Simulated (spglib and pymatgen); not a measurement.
Simulated powder pattern, Cu Kα1, λ = 1.54056 Å (kinematic, ideal powder, no thermal factors, no anomalous dispersion; the 14 strongest lines at most, above 1 %, up to 2θ = 90°):

| 2θ (°) | I/Imax (%) |
|---|---|
| 26.24 | 13 |
| 34.09 | 74 |
| 34.82 | 17 |
| 38.11 | 36 |
| 40.01 | 65 |
| 40.60 | 100 |
| 43.57 | 40 |
| 44.11 | 33 |
| 53.99 | 25 |
| 66.34 | 17 |
| 69.28 | 27 |
| 70.59 | 17 |
| 71.79 | 19 |
| 77.97 | 23 |

Question: Which structure gives this pattern?
(A) Hf3B2Ir5, P4/mbm (No. 127), a = b = 9.2830 Å, c = 3.3940 Å, α = β = γ = 90.00°
(B) Hf9Re4B, P6₃/mmc (No. 194), a = b = 8.4433 Å, c = 8.5780 Å, α = β = 90.00°, γ = 120.00°
(C) Er(BIr)4, P4₂/nmc, origin choice 1 (No. 137), a = b = 5.3757 Å, c = 7.4191 Å, α = β = γ = 90.00°
(D) Gd(BIr)4, P4₂/n, origin choice 1 (No. 86), a = b = 7.6726 Å, c = 3.9855 Å, α = β = γ = 90.00°

Answer: A, Hf3B2Ir5, P4/mbm (No. 127), a = b = 9.2830 Å, c = 3.3940 Å, α = β = γ = 90.00°

Other candidates: Gd(BIr)4, DFT-relaxed, Materials Project mp-1106191; Hf9Re4B, DFT-relaxed, Materials Project mp-1193562; Er(BIr)4, DFT-relaxed, Materials Project mp-1189046.

The structure is the DFT-relaxed one (GGA, GGA+U or r2SCAN) of Materials Project entry mp-22409. Worked out with spglib and pymatgen to 0.01 Å.
